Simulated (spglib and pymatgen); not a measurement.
## SrMgH₄ in Cmc2₁

```cif
data_H16Mg4Sr4
_chemical_formula_sum 'Sr4 Mg4 H16'
_space_group_name_H-M_alt 'Cmc21'
_space_group_IT_number 36
_space_group_name_Hall 'C 2c -2'
_cell_length_a 3.95793
_cell_length_b 13.47562
_cell_length_c 5.57623
_cell_angle_alpha 90.000
_cell_angle_beta 90.000
_cell_angle_gamma 90.000
loop_
_atom_site_label
_atom_site_type_symbol
_atom_site_symmetry_multiplicity
_atom_site_Wyckoff_symbol
_atom_site_fract_x
_atom_site_fract_y
_atom_site_fract_z
_atom_site_occupancy
Sr1 Sr 4 a 0.00000 0.15106 0.74536 1
Mg1 Mg 4 a 0.00000 0.58498 0.29142 1
H1 H 4 a 0.00000 0.66603 0.01466 1
H2 H 4 a 0.00000 0.70050 0.49167 1
H3 H 4 a 0.00000 0.07402 0.32240 1
H4 H 4 a 0.00000 0.46140 0.13349 1
```

**Question.** Decompose the zone-centre vibrations into irreducible representations and say which are IR or Raman active.

**Answer.** Point group mm2, 12 atoms in the primitive cell, 36 modes. Γ = 12A1 + 6A2 + 6B1 + 12B2. Acoustic: A1 + B1 + B2. IR active: 11A1 + 5B1 + 11B2. Raman active: 11A1 + 6A2 + 5B1 + 11B2. Silent: none. (Labels as in phonopy's character tables, standard setting.)

Coordinates from mp-643009 of the Materials Project (computed, not measured). (spglib and pymatgen; tolerance 0.01 Å.)
